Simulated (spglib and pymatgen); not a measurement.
## Tb2Si5Os3 in P4/mnc

Space group P4/mnc (No. 128); a = 10.6980 Å, b = 10.6980 Å, c = 5.6858 Å, α = 90.00°, β = 90.00°, γ = 90.00°

```csv
atom,site,symmetry,x,y,z
Tb,8h,m..,0.4285,0.2644,0.0000
Si,4e,4..,0.0000,0.0000,0.2397
Si,8h,m..,0.3205,0.0250,0.0000
Si,8g,..2,0.1726,0.3274,0.2500
Os,8h,m..,0.1265,0.1463,0.0000
Os,4d,2.22,0.0000,0.5000,0.2500
```

Question: List all atoms of the conventional cell.

Answer: 40 atoms, in fractional coordinates:

```
atom       x       y       z
----  ------  ------  ------
Tb    0.0715  0.7644  0.5000
Tb    0.2356  0.0715  0.5000
Tb    0.2644  0.5715  0.0000
Tb    0.4285  0.2644  0.0000
Tb    0.5715  0.7356  0.0000
Tb    0.7356  0.4285  0.0000
Tb    0.7644  0.9285  0.5000
Tb    0.9285  0.2356  0.5000
Si    0.0000  0.0000  0.2397
Si    0.0000  0.0000  0.7603
Si    0.5000  0.5000  0.2603
Si    0.5000  0.5000  0.7397
Si    0.0250  0.6795  0.0000
Si    0.1795  0.5250  0.5000
Si    0.3205  0.0250  0.0000
Si    0.4750  0.1795  0.5000
Si    0.5250  0.8205  0.5000
Si    0.6795  0.9750  0.0000
Si    0.8205  0.4750  0.5000
Si    0.9750  0.3205  0.0000
Si    0.1726  0.3274  0.2500
Si    0.1726  0.3274  0.7500
Si    0.3274  0.8274  0.2500
Si    0.3274  0.8274  0.7500
Si    0.6726  0.1726  0.2500
Si    0.6726  0.1726  0.7500
Si    0.8274  0.6726  0.2500
Si    0.8274  0.6726  0.7500
Os    0.1265  0.1463  0.0000
Os    0.1463  0.8735  0.0000
Os    0.3537  0.3735  0.5000
Os    0.3735  0.6463  0.5000
Os    0.6265  0.3537  0.5000
Os    0.6463  0.6265  0.5000
Os    0.8537  0.1265  0.0000
Os    0.8735  0.8537  0.0000
Os    0.0000  0.5000  0.2500
Os    0.0000  0.5000  0.7500
Os    0.5000  0.0000  0.2500
Os    0.5000  0.0000  0.7500
```

Structure: Materials Project mp-542754, relaxed with DFT. By spglib and pymatgen, symprec 0.01 Å.
